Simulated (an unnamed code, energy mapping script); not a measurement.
# EuP2Pd2: exchange couplings from total energies, part 2 of 2

Aim: the exchange couplings of EuP2Pd2 from the energies of a few collinear orders, and the ordering temperature that they give.

PBE with U = 4.8 eV on Eu f, standard search for lower states, JTH files; plane waves, collinear spin, no spin–orbit coupling.

So far: The starting structure; A first run with parallel moments; Order 1: parallel, cell A of 10 atoms.

### Step 4. Order 2: parallel, cell B of 10 atoms

The parallel order again, as the reference for this cell.

Input file input.yaml:

```yaml
crystal:
  lattice:
    - [0.0, -4.18636968, 0.0]
    - [-4.18636968, 0.0, 0.0]
    - [0.0, 0.0, -9.797404584]
  atoms:
    - { symbol: Eu, position: [0.5, 0.5, 0.5], spin: 7.0 }
    - { symbol: Eu, position: [0.0, 0.0, 0.0], spin: 7.0 }
    - { symbol: P, position: [0.5, 0.5, 0.11246906] }
    - { symbol: P, position: [0.0, 0.0, 0.61246906] }
    - { symbol: P, position: [0.5, 0.5, 0.88753094] }
    - { symbol: P, position: [0.0, 0.0, 0.38753094] }
    - { symbol: Pd, position: [0.5, 0.0, 0.25] }
    - { symbol: Pd, position: [0.0, 0.5, 0.75] }
    - { symbol: Pd, position: [0.0, 0.5, 0.25] }
    - { symbol: Pd, position: [0.5, 0.0, 0.75] }
magnetization:
  spin_polarized: true
kpoints:
  mp_grid: { grid: [9, 9, 4] }
hamiltonian:
  xc: pbe
  hubbard: { sites: [{ species: Eu, l: f, u_eff: 4.8 }] }
  pseudopotentials: { kind: paw, source: jth }
scf:
  occupations: { method: fermi_dirac, width: 0.1 }
  lower_state_search: standard
output:
  eigenvalues: true
```

Launch:

```
> dft run input.yaml --threads 2 --pin off --max-ram 5120MiB --backend cpu --events-out ev --progress --plain --runs-dir out
```

Numbers of over 12 decimals in the logs are rounded to 6 here.

What it wrote:

```text
Warning: <dir> the checks of this Eu dataset prove no rule for summing its radial tables, as where they were carried onto another mesh than they were made on, and Gregory's rule is taken, under which a leading mesh point left out moves its sums only by what lay on the interval it spanned. That does not make them correct, and they differ from Quantum ESPRESSO's on this file; a re-export a fraction of a mesh step off can move them. hamiltonian.pseudopotentials.radial_quadrature: simpson_from_first_knot sums it by `pw.x`'s rule; on a PAW file no value gives `pw.x`'s numbers. What more to know: hamiltonian.pseudopotentials.radial_quadrature, in the input reference
Warning: <dir> the checks of this P dataset prove no rule for summing its radial tables, as where they were carried onto another mesh than they were made on, and Gregory's rule is taken, under which a leading mesh point left out moves its sums only by what lay on the interval it spanned. That does not make them correct, and they differ from Quantum ESPRESSO's on this file; a re-export a fraction of a mesh step off can move them. hamiltonian.pseudopotentials.radial_quadrature: simpson_from_first_knot sums it by `pw.x`'s rule; on a PAW file no value gives `pw.x`'s numbers. What more to know: hamiltonian.pseudopotentials.radial_quadrature, in the input reference
Warning: <dir> the checks of this Pd dataset prove no rule for summing its radial tables, as where they were carried onto another mesh than they were made on, and Gregory's rule is taken, under which a leading mesh point left out moves its sums only by what lay on the interval it spanned. That does not make them correct, and they differ from Quantum ESPRESSO's on this file; a re-export a fraction of a mesh step off can move them. hamiltonian.pseudopotentials.radial_quadrature: simpson_from_first_knot sums it by `pw.x`'s rule; on a PAW file no value gives `pw.x`'s numbers. What more to know: hamiltonian.pseudopotentials.radial_quadrature, in the input reference
Warning: basis.ecutrho_ratio 4 (ecutrho = 4440 eV, dense FFT grid 48×48×108): the grid does not resolve the core-correction charge of Pd (measure 0.09 e/Å^2.5); warned from 0.08. The energy and each atom's force then go with where the atoms sit on the grid: [figures from the program's tests cut] If this deck is also warned that a cutoff or its ratio is below what is recommended, mend that before anything below. First try basis.xc_grid, which is 1 on this run (the dense grid itself), where it is not refused (2, then 3). Above 1 the core-correction charge is laid on the exchange–correlation grid, and this warning is never given, whether or not the level is enough: [rest of the remark cut]
[...]
Engine: dft, aarch64-unknown-linux-gnu
Pseudopotentials: kind: paw
Pseudopotential: Eu, paw, valence charge 17, recommended cutoff 690 eV (normal), Eu.paw
Pseudopotential: P, paw, valence charge 5, recommended cutoff 840 eV (normal), P.paw
Pseudopotential: Pd, paw, valence charge 18, recommended cutoff 1110 eV (normal), Pd.paw
Functional definition: PBE
  parameter kappa = 0.804
  parameter beta = 0.066725
  exchange = pbe_x(kappa = kappa, mu = beta*pi^2/3)
  correlation = pbe_c(beta = beta)
Crystal: 10 atoms, lattice volume = 171.706 Å³
Basis set: ecut = 1110 eV, 14361 PW (Γ)
Bands: 85, of which v1, the nominal top of the filled ones, is band 63 counted from 1 (62 counted from 0)
Symmetry: 32 space group operations
Space group: I4/mmm (ITA 139), of the structure as read, at distance tolerance 5.6e-5 Å
Magnetic group: BNS 139.531 (UNI 1191), of the structure as read, at distance tolerance 5.6e-5 Å
k-points: 45 of 324
Non-local potential: Eu, projectors of the file, l = 0: 2, l = 1: 2, l = 2: 2, l = 3: 2
Non-local potential: P, projectors of the file, l = 0: 2, l = 1: 2
Non-local potential: Pd, projectors of the file, l = 0: 2, l = 1: 2, l = 2: 2
PAW form: soft (Blöchl's): semilocal exchange-correlation on the pseudo side does not see the compensation charge
PAW one-centre angular grid: Eu, 590 points (default); XC on 64 Gauss nodes
PAW one-centre angular grid: P, 110 points (default); XC on 89 of its mesh's 817 points in the sphere
PAW one-centre angular grid: Pd, 590 points (default); XC on 134 of its mesh's 942 points in the sphere
Initial density: superposition of atomic densities (chi_scale 0.1, normalization cell, long waves kept (reshape's long-wave potential 0.00 eV rms))
Initial wavefunctions: pseudopotential atomic-orbital guess
Functional: x = pbe(κ = 0.804, μ = 0.219515), c = pbe(β = 0.066725)
SCF iter   1: F=—  HF=-48378.385808 eV  |F-HF|=—  |Δ(HF+E_count)|=         —  Δρ=3.55e-2 (↑3.28e-2 ↓3.55e-2)  dr2=9.14e0  dr2_m=1.20e-1  M=13.260 μB ∫|m|=13.655 μB  β_m=0.30  ethr=3.10e-3  ⟨swp⟩=10.4  Hψ=49639  notcnv=0  defer=93
preconditioner: auto → Kerker (q_TF=auto, 2.591 Å⁻¹)  [metal: Δε(μ)=0.003 eV  Ē_g=9.887 eV  σ=0.100 eV  W_gap=0.01  n_scr=56 (ndim 8)  ℏωp=26.9 eV  f_vac=0.000  D(μ)=4.62/eV (n_scr^D=30)]
spin=Collinear: Kerker preconditioning applied to the charge; magnetization (m = ρ↑ − ρ↓) channel mixes plain (no charge-response kernel on spin).
SCF iter   2: F=—  HF=-48378.207474 eV  |F-HF|=—  |Δ(HF+E_count)|=   1.78e-1  Δρ=1.82e-2 (↑1.58e-2 ↓1.82e-2)  dr2=1.40e0  dr2_m=7.55e-2  M=13.297 μB ∫|m|=13.682 μB  β_m=0.43  ethr=3.10e-3  ⟨swp⟩=2.8  Hψ=14148  notcnv=0
SCF iter   3: F=—  HF=-48379.370354 eV  |F-HF|=—  |Δ(HF+E_count)|=    1.16e0  Δρ=9.80e-3 (↑9.59e-3 ↓9.80e-3)  dr2=9.19e-1  dr2_m=3.04e-3  M=13.590 μB ∫|m|=13.982 μB  β_m=0.49  ethr=1.11e-3  ⟨swp⟩=3.1  Hψ=19195  notcnv=0  defer=1
SCF iter   4: F=—  HF=-48380.231809 eV  |F-HF|=—  |Δ(HF+E_count)|=   8.61e-1  Δρ=6.34e-3 (↑6.34e-3 ↓2.85e-3)  dr2=2.91e-1  dr2_m=1.06e-2  M=13.849 μB ∫|m|=14.223 μB  β_m=0.74  ethr=7.29e-4  ⟨swp⟩=3.9  Hψ=20349  notcnv=0  defer=1
SCF iter   5: F=—  HF=-48380.274037 eV  |F-HF|=—  |Δ(HF+E_count)|=   4.22e-2  Δρ=4.50e-3 (↑4.50e-3 ↓1.98e-3)  dr2=3.57e-2  dr2_m=6.92e-3  M=13.966 μB ∫|m|=14.307 μB  β_m=0.63  ethr=2.31e-4  ⟨swp⟩=6.1  Hψ=22563  notcnv=0  defer=6
```

It took 3.8 min on 2 threads of Arm Neoverse V1, shared host; peak memory 3.9 GiB.

The run was stopped unfinished when the time set aside for it ran out, so what it printed is not taken as a result.

### Step 5. Run 3 (parallel; cell C, 10 atoms)

The parallel order again, as the reference for this cell.

input.yaml, the sections that differ from step 4:

```yaml
crystal:
  lattice:
    - [2.09318484, -2.09318484, -4.898702292]
    - [2.09318484, -2.09318484, 4.898702292]
    - [-4.18636968, -4.18636968, 0.0]
  atoms:
    - { symbol: Eu, position: [0.5, 0.5, 0.5], spin: 7.0 }
    - { symbol: Eu, position: [0.0, 0.0, 0.0], spin: 7.0 }
    - { symbol: P, position: [0.11246906, 0.88753094, 0.5] }
    - { symbol: P, position: [0.61246906, 0.38753094, 0.0] }
    - { symbol: P, position: [0.88753094, 0.11246906, 0.5] }
    - { symbol: P, position: [0.38753094, 0.61246906, 0.0] }
    - { symbol: Pd, position: [0.5, 0.0, 0.25] }
    - { symbol: Pd, position: [0.0, 0.5, 0.75] }
    - { symbol: Pd, position: [0.0, 0.5, 0.25] }
    - { symbol: Pd, position: [0.5, 0.0, 0.75] }
kpoints:
  mp_grid: { grid: [8, 8, 7] }
# magnetization, hamiltonian, scf, output: as in step 4
```

What it wrote:

```text
[...]
with nothing else changed it takes a maximum of at least 5.15 GiB, with nothing to spare, and 5.66 GiB leaves up to a tenth: --max-ram 5.66GiB where that set the maximum, else more of the term that did, and with no share typed, where 5.66 GiB is over 0.88 of the host's memory or its container's limit, a share of 0.88 or more that holds the maximum too (--max-ram-frac F), where one does; The budget is ten elevenths of [...]
```

Run time: 8.2 s. Hardware: 2 threads; peak memory 2 GiB.

The run ended with an error.

The program's message: “Error: memory limit exceeded: the `cold-start seed` phase needs 5.14 GiB against the run's memory maximum of 5.00 GiB; largest carriers: wavefunctions 3.03 GiB, hubbard atomic tables 1.62 GiB, unmodel …”

### Step 6. Run 4 (parallel; cell D, 15 atoms)

The parallel order again, as the reference for this cell.

Input file input.yaml:

```yaml
crystal:
  lattice:
    - [2.09318484, -2.09318484, -4.898702292]
    - [2.09318484, -2.09318484, 4.898702292]
    - [-8.37273936, -4.18636968, 0.0]
  atoms:
    - { symbol: Eu, position: [0.333333333, 0.333333333, 0.666666667], spin: 7.0 }
    - { symbol: Eu, position: [0.666666667, 0.666666667, 0.333333333], spin: 7.0 }
    - { symbol: Eu, position: [0.0, 0.0, 0.0], spin: 7.0 }
    - { symbol: P, position: [0.945802393, 0.720864273, 0.666666667] }
    - { symbol: P, position: [0.279135727, 0.054197607, 0.333333333] }
    - { symbol: P, position: [0.61246906, 0.38753094, 0.0] }
    - { symbol: P, position: [0.720864273, 0.945802393, 0.666666667] }
    - { symbol: P, position: [0.054197607, 0.279135727, 0.333333333] }
    - { symbol: P, position: [0.38753094, 0.61246906, 0.0] }
    - { symbol: Pd, position: [0.25, 0.75, 0.5] }
    - { symbol: Pd, position: [0.583333333, 0.083333333, 0.166666667] }
    - { symbol: Pd, position: [0.916666667, 0.416666667, 0.833333333] }
    - { symbol: Pd, position: [0.75, 0.25, 0.5] }
    - { symbol: Pd, position: [0.083333333, 0.583333333, 0.166666667] }
    - { symbol: Pd, position: [0.416666667, 0.916666667, 0.833333333] }
magnetization:
  spin_polarized: true
kpoints:
  mp_grid: { grid: [8, 8, 8] }
hamiltonian:
  xc: pbe
  hubbard: { sites: [{ species: Eu, l: f, u_eff: 4.8 }] }
  pseudopotentials: { kind: paw, source: jth }
scf:
  occupations: { method: fermi_dirac, width: 0.1 }
  lower_state_search: standard
output:
  eigenvalues: true
```

What it wrote:

```text
[...]
with nothing else changed it takes a maximum of at least 12.45 GiB, with nothing to spare, and 13.69 GiB leaves up to a tenth: --max-ram 13.69GiB where that set the maximum, else more of the term that did, and with no share typed, where 13.69 GiB is over 0.88 of the host's memory or its container's limit, a share of 0.88 or more that holds the maximum too (--max-ram-frac F), where one does; The budget is ten eleventh [...]
```

Wall time 44 s (2 threads); peak memory 4.6 GiB.

The run ended with an error.

The program's message: “Error: memory limit exceeded: the `cold-start seed` phase needs 12.45 GiB against the run's memory maximum of 5.00 GiB; largest carriers: wavefunctions 7.72 GiB, hubbard atomic tables 4.13 GiB, unmode …”

### Step 7. Mapping onto a Heisenberg model

Each energy difference is a sum of couplings weighted by the pairs that the order reverses. A few near shells are fitted to the differences by least squares. Energies are those extrapolated to zero occupation width, not the free energies F.

No pair of orders in one cell converged with its signs kept, so no coupling can be fitted.

### Step 8. Results

```json
{
  "couplings": "not obtained"
}
```

What this shows: The runs did not converge or finish, so there are no energies to compare.

2 further runs of the session are left out of this account and of its counts and ranges: runs hit by known faults of a program or its files, repeats, responses too ill-conditioned to give a U, cells squeezed past sense, harmless faults, or fits whose shells could not be counted again from the structure.

[Logs and program files are shortened in this print: banners, set-up blocks, solver, clock and traceback lines can be left out without a mark of their own.]

[Logs are printed without paths, hosts, clocks, repeated set-up lines and the standing remarks that a program may print on its own settings, such as how far it seeks lower states.]

[Hosts, paths, dates, database ids (printed as entryN), source tags and the programs' standing remarks are cut or masked in the printed files.]

[Where a cell is said to come from a database of computed structures, the database is the Materials Project.]
